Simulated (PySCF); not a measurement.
Gas-phase reaction: 4 CH₂CHF = CH₃CHF₂ + F₂ + 2 C₃H₄ (allene)

Method: PySCF energies plus ideal-gas RRHO corrections (1 bar). † marks an energy on the PBE0/def2-TZVP geometry and frequencies; other levels use their own. CCSD(T) freezes the core. 6-31G* has spherical d functions here. All species are closed-shell singlets. B3LYP is the form with VWN-RPA correlation. CCSD(T) isn't extrapolated to the basis-set limit; its ΔH°(298 K) is 437.3 kJ in def2-SVP and 442.9 kJ in def2-TZVPP. The harmonic model lacks anharmonicity and excited electronic states, which grow with temperature; levels with a mode under 35 cm⁻¹ are left out. Internal rotation in CH₃CHF₂ is treated as a harmonic vibration of one conformer, which makes the entropy rough.

```
level                ΔE electronic, kJ  ΔH°(298 K), kJ  ΔS°(298 K), J/K  ΔG°(800 K), kJ
-------------------  -----------------  --------------  ---------------  --------------
B3LYP/6-31G*                       430             425              -42             456
B3LYP/def2-TZVP†                   449             443              -41             472
CCSD(T)/def2-TZVPP†                449             443              -41             472
PBE0/def2-QZVP†                    452             446              -41             476
PBE0/def2-SVP†                     454             448              -41             477
PBE0/def2-TZVP                     448             442              -41             471
ωB97M-V/def2-TZVP†                 451             444              -41             474
ωB97X-V/def2-TZVP†                 451             444              -41             474
```
ΔH° is lowest at B3LYP/6-31G* and highest at PBE0/def2-SVP†. No reference value is set beside these.
